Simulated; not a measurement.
Input for the program: R-wB97M-V/def2-TZVPPD on PH3 (SMILES P) with ghost functions, monomers drawn apart or pushed together. Files ending in .json are basis or fitting sets from the Basis Set Exchange.

Input for the program:
```yaml
crystal:
  periodic: [false, false, false]
  atoms:
    - {symbol: P, position_ang: [0.11271033, -0.09738755, 0.65611583]}
    - {symbol: H, position_ang: [0.18997398, -1.50760289, 0.67273164]}
    - {symbol: H, position_ang: [-1.29628603, -0.04425188, 0.57333570]}
    - {symbol: H, position_ang: [0.33793871, 0.03680082, -0.73598400]}
basis:
  gaussian:
    orbitals: def2-TZVPPD.json
    ghost_atoms:
      - {symbol: O, position_ang: [-0.78080601, -0.66225134, 5.66356776]}
      - {symbol: C, position_ang: [-0.07292898, 0.09831034, 6.26767283]}
      - {symbol: O, position_ang: [0.80029274, 0.94741437, 5.72268620]}
      - {symbol: H, position_ang: [-0.05611161, 0.19055111, 7.36198924]}
      - {symbol: H, position_ang: [0.76264542, 0.84195235, 4.74531347]}
hamiltonian:
  xc: {name: wB97M-V}
scf: {lower_state_search: off}
```

It printed:

```
WARN dft: RAYON_NUM_THREADS=1 ignored (pool sized by the plan → 1); use --threads N
Functional definition: wB97M-V
these checks for a lower state are left out or cut short: stability, starts, cluster_reference, orbital_swaps, neighbouring_geometries, increment
integrals: 0.19 GiB planned
1126 factors; their error is unknown
integrals: 0.23 GiB planned
348 factors; integrals over basis functions are off by at most 4.1e-5 eV
mean field: 1.44 GiB planned
mean field evaluation 1: about -9336.4341 eV, gradient 7.2e0 eV
mean field evaluation 2: about -9336.6222 eV, gradient 3.5e0 eV
mean field evaluation 4: about -9336.6523 eV, gradient 1.7e-1 eV
mean field evaluation 8: about -9336.6547 eV, gradient 3.0e-2 eV
mean field evaluation 16: about -9336.6547 eV, gradient 1.5e-6 eV
mean field -9336.65468331 eV, -343.1157309997 hartree, gradient 1.5e-6 eV, S^2 0.000000; 0 other end points of the search recorded, 0 dependent functions left out
reference -9336.65473024 eV, -343.1157327245 hartree; 9, 9 occupied and 241, 241 virtual orbitals, 1126 factors
Total energy: -9336.65473024 eV, -343.1157327245 hartree
Checks for a lower state left out: stability, starts, cluster_reference, orbital_swaps, neighbouring_geometries, increment
```

Self-consistency was reached.

Cost: around 7 core-seconds (rough).
